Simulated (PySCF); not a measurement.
Gas-phase reaction: 2 Al + 6 F → Al2F6

Energies from PySCF, thermal terms from the rigid-rotor harmonic-oscillator model, ideal gas at 1 bar. Table values come from the NASA 1993 polynomials. After a fit of one offset per element over all species, the range-separated, M06-2X, PBE0/def2-QZVP and CCSD(T)/def2-TZVPP enthalpies, where run, lie to one side of the table for Al2F6 (+36 kJ/mol): a fault of the table's entry, another state or a shared error of the levels is possible; this was not checked at source. † marks an energy on the PBE0/def2-TZVP geometry and frequencies. MP2 freezes the core. Open shells (unrestricted): Al (multiplicity 2), F (multiplicity 2); the rest are closed-shell singlets. Spin-orbit splitting is ignored; it lowers the true energy and changes the entropy of Al, F. MP2 isn't extrapolated to the basis-set limit. The table's entry may be an old estimate for Al2F6 (not checked at source).

MP2/def2-SVP† gives ΔH°(298 K) = -3743.7 kJ.

Question: What does PBE0/def2-QZVP† give, and where does the table lie?

Answer: PBE0/def2-QZVP†: -3636.8 kJ. Table: -3769.4 kJ.
